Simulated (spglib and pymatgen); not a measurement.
## EuCuP in P6₃/mmc

```cif
data_Cu2Eu2P2
_chemical_formula_sum 'Eu2 Cu2 P2'
_space_group_name_H-M_alt 'P63/mmc'
_space_group_IT_number 194
_space_group_name_Hall '-P 6c 2c'
_cell_length_a 4.03938
_cell_length_b 4.03938
_cell_length_c 8.28939
_cell_angle_alpha 90.000
_cell_angle_beta 90.000
_cell_angle_gamma 120.000
loop_
_atom_site_label
_atom_site_type_symbol
_atom_site_symmetry_multiplicity
_atom_site_Wyckoff_symbol
_atom_site_fract_x
_atom_site_fract_y
_atom_site_fract_z
_atom_site_occupancy
Eu1 Eu 2 a 0.00000 0.00000 0.00000 1
Cu1 Cu 2 d 0.66667 0.33333 0.25000 1
P1 P 2 c 0.33333 0.66667 0.25000 1
```

Task: Do the factor-group analysis of the Γ-point phonons.

Result: Point group 6/mmm, 6 atoms in the primitive cell, 18 modes. Γ = 2B1g + 2E2g + 3A2u + B2u + 3E1u + E2u. Acoustic: A2u + E1u. IR active: 2A2u + 2E1u. Raman active: 2E2g. Silent: 2B1g + B2u + E2u. (Labels as in phonopy's character tables, standard setting.)

Task: State what symmetry allows for the dielectric, piezoelectric and elastic tensors.

Result: 
```
Quantity                                                                                Value
------------------------  -------------------------------------------------------------------
Point group                                                                             6/mmm
Centre of inversion                                                                       yes
Chiral (Sohncke) group                                                                     no
Spontaneous polarisation                                                            forbidden
Dielectric tensor                                       2 independent; non-zero ε11, ε22, ε33
Piezoelectric tensor                                                                 all zero
Elastic tensor            5 independent; non-zero C11, C12, C13, C22, C23, C33, C44, C55, C66
```

(Cartesian frame: a along x, b in the xy plane; Voigt indices.)

Structure: Materials Project mp-21373, relaxed with DFT. By spglib and pymatgen, symprec 0.01 Å.
